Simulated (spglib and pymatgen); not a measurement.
```cif
data_Gd4In2Pd4
_chemical_formula_sum 'Gd4 In2 Pd4'
_space_group_name_H-M_alt 'P4/mbm'
_space_group_IT_number 127
_space_group_name_Hall '-P 4 2ab'
_cell_length_a 7.74093
_cell_length_b 7.74093
_cell_length_c 3.75462
_cell_angle_alpha 90.000
_cell_angle_beta 90.000
_cell_angle_gamma 90.000
loop_
_atom_site_label
_atom_site_type_symbol
_atom_site_symmetry_multiplicity
_atom_site_Wyckoff_symbol
_atom_site_fract_x
_atom_site_fract_y
_atom_site_fract_z
_atom_site_occupancy
Gd1 Gd 4 h 0.32575 0.17425 0.50000 1
In1 In 2 a 0.00000 0.00000 0.00000 1
Pd1 Pd 4 g 0.12822 0.37178 0.00000 1
```

Describe the stacking of atomic layers parallel to (100) and the surface mesh of an ideal cut.

Surface mesh 3.755 Å × 7.741 Å, angle 90.0°, area 29.06 Å². The stacking repeats (up to a lateral shift) every 7.741 Å. Layers (atoms within 0.1 Å grouped), per mesh:

```
layer  height (Å)  atoms  gap to next (Å)
-----  ----------  -----  ---------------
1            0.00     Gd             0.36
2            0.36     Pd             0.99
3            1.35     In             0.99
4            2.34     Pd             0.36
5            2.70     Gd             1.17
6            3.87     Gd             0.36
7            4.23     Pd             0.99
8            5.22     In             0.99
9            6.21     Pd             0.36
10           6.57     Gd             1.17
```

The structure is the DFT-relaxed one (GGA, GGA+U or r2SCAN) of Materials Project entry mp-20654. Analysis: spglib and pymatgen, 0.01 Å.
